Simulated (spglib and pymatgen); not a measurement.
Space group I4₁/a, origin choice 1 (No. 88); a = 6.329 Å, b = 6.329 Å, c = 10.310 Å, α = 90.00°, β = 90.00°, γ = 90.00°

```
atom  site  symmetry       x       y       z
----  ----  --------  ------  ------  ------
Ba      4a      -4..  0.0000  0.0000  0.0000
Pd      8d        -1  0.2500  0.0000  0.3750
O      16f         1  0.2390  0.1482  0.2063
```

Task: Which reflections appear in the electron diffraction pattern down [011]?

Result: one of each Friedel pair, out to 0.84 1/Å (kinematic intensities, thin crystal, no double diffraction; above 0.5 % of the strongest):

```csv
hkl,g (1/Å),d (Å),I (%)
200,0.316,3.165,9.1
2 1 -1,0.366,2.730,100
2 -1 1,0.366,2.730,39
0 2 -2,0.371,2.697,48
0 3 -3,0.556,1.798,48
400,0.632,1.582,72
2 3 -3,0.640,1.563,2.5
2 -3 3,0.640,1.563,3.2
4 1 -1,0.659,1.518,2.6
4 2 -2,0.733,1.365,24
4 -2 2,0.733,1.365,29
0 4 -4,0.742,1.349,3.1
2 4 -4,0.806,1.241,6.2
2 -4 4,0.806,1.241,7.2
4 3 -3,0.842,1.188,18
4 -3 3,0.842,1.188,20
```

The structure is the DFT-relaxed one (GGA, GGA+U or r2SCAN) of Materials Project entry mp-759541. Worked out with spglib and pymatgen to 0.01 Å.
